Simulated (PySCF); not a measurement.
Gas-phase reaction: Mo2O6 + 4 HO2 → 2 MoO2(OH)2 + 3 O2

Method: PySCF energies (xtb for GFN2) plus ideal-gas RRHO corrections (1 bar). † marks an energy on the PBE0/def2-TZVP geometry and frequencies; other levels use their own. Open shells (unrestricted): HO2 (multiplicity 2), O2 (multiplicity 3); the rest are closed-shell singlets. GFN2 has no spin-polarisation term. Mo: scalar-relativistic def2 core potential, no spin-orbit coupling. Warning, point group unlike the PBE0 one: MoO2(OH)2 (GFN2-xTB).

PBE/def2-SVP gives ΔH°(298 K) = -660 kJ.

**Question.** What do PBE/def2-TZVP†, GFN2-xTB, LDA/def2-TZVP† give?

**Answer.** PBE/def2-TZVP†: -622 kJ; GFN2-xTB: -286 kJ; LDA/def2-TZVP†: -628 kJ. For scale, ΔH°(298 K) is -660 kJ at this level, -635 kJ at ωB97M-V/def2-TZVP†, and runs from -752 to -286 kJ over the 17 levels computed († marks an energy on the PBE0/def2-TZVP geometry).
